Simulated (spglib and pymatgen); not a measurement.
**BaCuS2: one structure**

The cell below is in an arbitrary setting: basis, origin, orientation and order of atoms are not standard.

```
CELL_PARAMETERS angstrom
      4.48847    -4.48847     0.00000
      4.48847     0.00000     0.00000
      4.48847     4.48847     9.07387
ATOMIC_POSITIONS crystal
  Ba 0.74542 0.86632 0.64774
  Ba 0.85498 0.64720 0.25730
  Cu 0.45957 0.43802 0.86189
  Cu 0.14083 0.07550 0.04315
  S  0.39726 0.56264 0.29958
  S  0.20314 0.95088 0.60546
  S  0.05020 0.75676 0.95252
  S  0.55020 0.75676 0.95252
```

Task: Reduce this cell to its standard setting and name the space group.

Result: Tetragonal, point group 4/mmm, Pearson symbol tP8; the primitive cell holds 8 atoms. Sites, in one of the equivalent choices of origin:

Space group P4/nmm, origin choice 1 (No. 129); a = b = 4.488 Å, c = 9.074 Å, α = β = γ = 90.00°

| atom | site | symmetry | x | y | z |
|---|---|---|---|---|---|
| Ba | 2c | 4mm | 0.0000 | 0.5000 | 0.1952 |
| Cu | 2c | 4mm | 0.5000 | 0.0000 | 0.4094 |
| S | 2b | -4m2 | 0.5000 | 0.5000 | 0.5000 |
| S | 2c | 4mm | 0.5000 | 0.0000 | 0.1529 |

Structure: Materials Project mp-1147715, relaxed with DFT. Worked out with spglib and pymatgen to 0.01 Å.
